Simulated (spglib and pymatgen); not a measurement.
**LaZnSbO in P4/nmm**

Space group P4/nmm, origin choice 1 (No. 129); a = b = 4.2463 Å, c = 9.6661 Å, α = β = γ = 90.00°

| atom | site | symmetry | x | y | z |
|---|---|---|---|---|---|
| La | 2c | 4mm | 0.5000 | 0.0000 | 0.1193 |
| Zn | 2b | -4m2 | 0.5000 | 0.5000 | 0.5000 |
| Sb | 2c | 4mm | 0.0000 | 0.5000 | 0.3198 |
| O | 2a | -4m2 | 0.0000 | 0.0000 | 0.0000 |

Question: List all atoms of the conventional cell.

Answer: 8 atoms, in fractional coordinates:

```
atom       x       y       z
----  ------  ------  ------
La    0.0000  0.5000  0.8807
La    0.5000  0.0000  0.1193
Zn    0.0000  0.0000  0.5000
Zn    0.5000  0.5000  0.5000
Sb    0.0000  0.5000  0.3198
Sb    0.5000  0.0000  0.6802
O     0.0000  0.0000  0.0000
O     0.5000  0.5000  0.0000
```

The structure is the DFT-relaxed one (GGA, GGA+U or r2SCAN) of Materials Project entry mp-12515. Analysis: spglib and pymatgen, 0.01 Å.
